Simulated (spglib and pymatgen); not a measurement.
```cif
data_Ge12Pt36Tb8
_chemical_formula_sum 'Tb8 Ge12 Pt36'
_space_group_name_H-M_alt 'C2/c'
_space_group_IT_number 15
_space_group_name_Hall '-C 2yc'
_cell_length_a 13.42753
_cell_length_b 7.79100
_cell_length_c 10.07866
_cell_angle_alpha 90.000
_cell_angle_beta 116.770
_cell_angle_gamma 90.000
loop_
_atom_site_label
_atom_site_type_symbol
_atom_site_symmetry_multiplicity
_atom_site_Wyckoff_symbol
_atom_site_fract_x
_atom_site_fract_y
_atom_site_fract_z
_atom_site_occupancy
Tb1 Tb 8 f 0.16910 0.41460 0.25120 1
Ge1 Ge 8 f 0.08980 0.27210 0.49730 1
Ge2 Ge 4 c 0.25000 0.25000 0.00000 1
Pt1 Pt 4 e 0.00000 0.13430 0.25000 1
Pt2 Pt 8 f 0.44020 0.08350 0.07590 1
Pt3 Pt 8 f 0.22240 0.08110 0.42140 1
Pt4 Pt 8 f 0.39450 0.30780 0.25830 1
Pt5 Pt 8 f 0.11240 0.08900 0.07740 1
```

Problem. Describe the stacking of atomic layers parallel to (010) and the surface mesh of an ideal cut.

Solution. Surface mesh 10.079 Å × 12.648 Å, angle 108.6°, area 120.83 Å². The stacking repeats (up to a lateral shift) every 3.896 Å. Layers (atoms within 0.1 Å grouped), per mesh:

```tsv
layer	height (Å)	atoms	gap to next (Å)
1	0.03	Pt6 Tb2	0.39
2	0.41	Pt	0.45
3	0.87	Pt2	0.28
4	1.14	Ge2	0.17
5	1.32	Ge2	0.17
6	1.49	Ge2	0.28
7	1.77	Pt2	0.45
8	2.22	Pt	0.39
9	2.60	Pt6 Tb2	1.32
```

Coordinates from mp-568456 of the Materials Project (computed, not measured). (spglib and pymatgen; tolerance 0.01 Å.)
